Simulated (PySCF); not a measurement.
Gas-phase reaction: 2 AlH + H₂ + Cl₂ ⇌ 2 AlH₂Cl

Energies from PySCF, thermal terms from the rigid-rotor harmonic-oscillator model, ideal gas at 1 bar. † marks an energy on the PBE0/def2-TZVP geometry and frequencies; other levels use their own. CCSD(T) freezes the core. 6-31G* has spherical d functions here. All species are closed-shell singlets. B3LYP is the form with VWN-RPA correlation. AlH₂Cl: computed as isolated molecules; such fragments, hydroxides, amides, oligomers or adducts are transient or little studied in the gas. CCSD(T) isn't extrapolated to the basis-set limit.

HF/def2-TZVP† gives ΔH°(298 K) = -756 kJ.

Q: What do CCSD(T)/def2-TZVPP†, B3LYP/6-31G*, r2SCAN/def2-TZVP† give?

A: CCSD(T)/def2-TZVPP†: -730 kJ; B3LYP/6-31G*: -718 kJ; r2SCAN/def2-TZVP†: -779 kJ. For scale, ΔH°(298 K) is -756 kJ at this level, -730 kJ at ωB97M-V/def2-TZVP†, and runs from -994 to -676 kJ over the 20 levels computed.
